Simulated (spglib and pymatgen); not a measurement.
Space group I4/mcm (No. 140); a = b = 10.412 Å, c = 5.121 Å, α = β = γ = 90.00°

```csv
atom,site,symmetry,x,y,z
Ti,16k,m..,0.2140,0.0741,0.0000
Ti,4b,-42m,0.0000,0.5000,0.2500
Cu,4a,422,0.0000,0.0000,0.2500
Sb,8h,m.2m,0.1639,0.3361,0.0000
```

The cell is strained by -3 % along [111]; perpendicular directions and fractional coordinates are kept.

Problem. Which space group has the crystal after this change?

Solution. Monoclinic, point group 2/m (order 4, from 16), Pearson symbol mS32. Sites in one of the equivalent settings:

Space group C2/m (No. 12); a = 5.1044 Å, b = 14.7253 Å, c = 7.5613 Å, α = γ = 90.00°, β = 108.64°

| atom | site | symmetry | x | y | z |
|---|---|---|---|---|---|
| Ti | 8j | 1 | 0.1059 | 0.1801 | 0.7119 |
| Ti | 8j | 1 | 0.3199 | 0.1059 | 0.1398 |
| Ti | 4i | m | 0.2500 | 0.5000 | 0.5000 |
| Cu | 4g | 2 | 0.0000 | 0.2500 | 0.0000 |
| Sb | 4i | m | 0.1639 | 0.0000 | 0.8278 |
| Sb | 4h | 2 | 0.5000 | 0.1639 | 0.5000 |

The structure is the DFT-relaxed one (GGA, GGA+U or r2SCAN) of Materials Project entry mp-13020. Worked out with spglib and pymatgen to 0.01 Å.
